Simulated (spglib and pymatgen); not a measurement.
**SnPbSe₂ structure problem**

```
CELL_PARAMETERS angstrom
      2.15731     1.24552     7.04472
     -2.15731     1.24552     7.04472
      0.00000    -2.49105     7.04472
ATOMIC_POSITIONS crystal
  Sn 0.50000 0.50000 0.50000
  Pb 0.00000 0.00000 0.00000
  Se 0.75256 0.75256 0.75256
  Se 0.24744 0.24744 0.24744
```

Q: Convert this structure to an XYZ file.

A: 
```xyz
4
Lattice="2.1573 1.2455 7.0447 -2.1573 1.2455 7.0447 0.0000 -2.4910 7.0447" Properties=species:S:1:pos:R:3 pbc="T T T"
Sn     0.0000     0.0000    10.5671
Pb     2.1573     1.2455     7.0447
Se     0.0000     0.0000    15.9046
Se     0.0000     0.0000     5.2295
```

Coordinates from mp-1218938 of the Materials Project (computed, not measured). (spglib and pymatgen; tolerance 0.01 Å.)
